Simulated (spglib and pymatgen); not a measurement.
## LiFePO4 in Cmcm

Space group Cmcm (No. 63); a = 5.616 Å, b = 8.381 Å, c = 6.239 Å, α = β = γ = 90.00°

| atom | site | symmetry | x | y | z |
|---|---|---|---|---|---|
| Li | 4c | m2m | 0.0000 | 0.1635 | 0.2500 |
| Fe | 4b | 2/m.. | 0.0000 | 0.5000 | 0.0000 |
| P | 4c | m2m | 0.0000 | 0.1506 | 0.7500 |
| O | 8f | m.. | 0.0000 | 0.7456 | 0.0462 |
| O | 8g | ..m | 0.2773 | 0.4635 | 0.2500 |

Task: How many optical modes are there at Γ, of which symmetry, and which show in IR and Raman spectra?

Result: Point group mmm, 14 atoms in the primitive cell, 42 modes. Γ = 6Ag + 5B1g + 2B2g + 5B3g + 3Au + 7B1u + 8B2u + 6B3u. Acoustic: B1u + B2u + B3u. IR active: 6B1u + 7B2u + 5B3u. Raman active: 6Ag + 5B1g + 2B2g + 5B3g. Silent: 3Au. (Labels as in phonopy's character tables, standard setting.)

Coordinates from mp-18951 of the Materials Project (computed, not measured). Worked out with spglib and pymatgen to 0.01 Å.
